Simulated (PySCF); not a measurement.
Gas-phase reaction: 2 CH3SiH + 2 CH3 + H3SiCCH → 3 vinylsilane

Energies from PySCF (xtb for GFN2), thermal terms from the rigid-rotor harmonic-oscillator model, ideal gas at 1 bar. † marks an energy on the PBE0/def2-TZVP geometry and frequencies; other levels use their own. CCSD(T) freezes the core. 6-31G* has spherical d functions here. Open shells (unrestricted): CH3 (multiplicity 2); the rest are closed-shell singlets. GFN2 has no spin-polarisation term. B3LYP is the form with VWN-RPA correlation. CH3SiH: computed as isolated molecules; such fragments, hydroxides, amides, oligomers or adducts are transient or little studied in the gas. CCSD(T) isn't extrapolated to the basis-set limit; its ΔH°(298 K) is -654.6 kJ in def2-SVP and -654.6 kJ in def2-TZVPP. The harmonic model lacks anharmonicity and excited electronic states, which grow with temperature; levels with a mode under 35 cm⁻¹ are left out. Internal rotation in CH3SiH, vinylsilane is treated as a harmonic vibration of one conformer, which makes the entropy rough.

ΔH° and ΔS° at 298 K: B3LYP/6-31G* -646 kJ, -320 J/K; CCSD(T)/def2-TZVPP† -655 kJ, -321 J/K; GFN2-xTB -793 kJ, -300 J/K; HF/def2-TZVP† -542 kJ, -321 J/K.

Q: With the heat capacities included, give log10 K (1 bar) at 800, 1000, 1600, 2000, 2500 K from B3LYP/6-31G*, CCSD(T)/def2-TZVPP†, GFN2-xTB, HF/def2-TZVP†.

A: 
```json
[
 {"T (K)": "800", "B3LYP/6-31G*": "25.1", "CCSD(T)/def2-TZVPP†": "25.7", "GFN2-xTB": "36.1", "HF/def2-TZVP†": "18.4"},
 {"T (K)": "1000", "B3LYP/6-31G*": "16.7", "CCSD(T)/def2-TZVPP†": "17.2", "GFN2-xTB": "25.8", "HF/def2-TZVP†": "11.3"},
 {"T (K)": "1600", "B3LYP/6-31G*": "4.3", "CCSD(T)/def2-TZVPP†": "4.6", "GFN2-xTB": "10.6", "HF/def2-TZVP†": "0.9"},
 {"T (K)": "2000", "B3LYP/6-31G*": "0.3", "CCSD(T)/def2-TZVPP†": "0.5", "GFN2-xTB": "5.7", "HF/def2-TZVP†": "-2.4"},
 {"T (K)": "2500", "B3LYP/6-31G*": "-2.8", "CCSD(T)/def2-TZVPP†": "-2.6", "GFN2-xTB": "1.9", "HF/def2-TZVP†": "-5.0"}
]
```
